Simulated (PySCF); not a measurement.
Gas-phase reaction: 6 Ge₂H₆ + C₃H₆ (propylene) → 3 CH₃GeH₃ + 3 Ge₃H₈

Energies from PySCF, thermal terms from the rigid-rotor harmonic-oscillator model, ideal gas at 1 bar. † marks an energy on the PBE0/def2-TZVP geometry and frequencies; other levels use their own. MP2 and CCSD(T) freeze the core. All species are closed-shell singlets. Ge: all electrons, no relativistic terms. MP2 isn't extrapolated to the basis-set limit. CCSD(T) isn't extrapolated to the basis-set limit.

```
level               ΔH°(298 K), kJ
------------------  --------------
BLYP/def2-TZVP†               -127
CCSD(T)/def2-SVP†             -146
M06-2X/def2-TZVP†             -190
MP2/def2-SVP†                  ___
PBE/def2-SVP                  -152
PBE/def2-TZVP†                 ___
r2SCAN/def2-TZVP†              ___
ωB97M-V/def2-TZVP†             ___
```

Q: Fill in the missing entries.

A: 
- MP2/def2-SVP†, ΔH°(298 K), kJ: -171
- PBE/def2-TZVP†, ΔH°(298 K), kJ: -160
- r2SCAN/def2-TZVP†, ΔH°(298 K), kJ: -173
- ωB97M-V/def2-TZVP†, ΔH°(298 K), kJ: -171
